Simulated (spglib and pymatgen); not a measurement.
**Tb(CoGe)$_{6}$: a form to analyse**

An unreduced description of a crystal follows.

```xyz
13
Lattice="7.5159 -5.4385 1.4147 -8.0593 -3.0764 -3.6947 9.3366 -0.7501 0.5761" Properties=species:S:1:pos:R:3 pbc="T T T"
Co    11.1080    -5.8395     0.6570
Co     2.6818    -2.7452    -0.3384
Co     2.4101    -7.0026    -1.4784
Co    -1.3365    -4.2863    -2.1775
Co     7.3614    -3.1232    -0.0421
Co     7.0897    -7.3806    -1.1821
Ge     9.4635    -6.8571    -0.8522
Ge     2.7341    -4.5069    -2.3237
Ge     5.0669    -2.2246    -0.0002
Ge     4.7046    -7.9011    -1.5202
Ge     7.0374    -5.6188     0.8032
Ge     9.6446    -4.0188    -0.0922
Tb     4.8857    -5.0629    -0.7602
```

Find the space group, the conventional cell and the occupied Wyckoff positions.

Hexagonal, point group 6/mmm, Pearson symbol hP13; the primitive cell holds 13 atoms. Sites, in one of the equivalent choices of origin:

Space group P6/mmm (No. 191); a = b = 5.0989 Å, c = 7.8783 Å, α = β = 90.00°, γ = 120.00°

| atom | site | symmetry | x | y | z |
|---|---|---|---|---|---|
| Tb | 1a | 6/mmm | 0.0000 | 0.0000 | 0.0000 |
| Co | 6i | 2mm | 0.5000 | 0.5000 | 0.2509 |
| Ge | 2c | -6m2 | 0.3333 | 0.6667 | 0.0000 |
| Ge | 2d | -6m2 | 0.3333 | 0.6667 | 0.5000 |
| Ge | 2e | 6mm | 0.0000 | 0.0000 | 0.3449 |

The structure is the DFT-relaxed one (GGA, GGA+U or r2SCAN) of Materials Project entry mp-1104200. Worked out with spglib and pymatgen to 0.01 Å.
